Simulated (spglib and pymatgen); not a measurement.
Li(SiRh)2: one structure

Li(SiRh)$_{2}$: tetragonal, a = 6.9888 Å, b = 6.9888 Å, c = 2.7407 Å, α = 90.00°, β = 90.00°, γ = 90.00°.

Q: Compute d for (1 3 -1) and (231) and their interplanar angle.

A: d(1 3 -1) = 1.720 Å, d(231) = 1.583 Å, angle between normals 75.5°; both lie in the zone [2 -1 -1].

Q: Compute d for (0 2 -1) and (2 -1 2) and their interplanar angle.

A: d(0 2 -1) = 2.157 Å, d(2 -1 2) = 1.255 Å, angle between normals 146.2°; both lie in the zone [3 -2 -4].

Q: Compute d for (013) and (1 2 -2) and their interplanar angle.

A: d(013) = 0.906 Å, d(1 2 -2) = 1.255 Å, angle between normals 149.5°; both lie in the zone [-8 3 -1].

Structure: Materials Project mp-975044, relaxed with DFT. (spglib and pymatgen; tolerance 0.01 Å.)
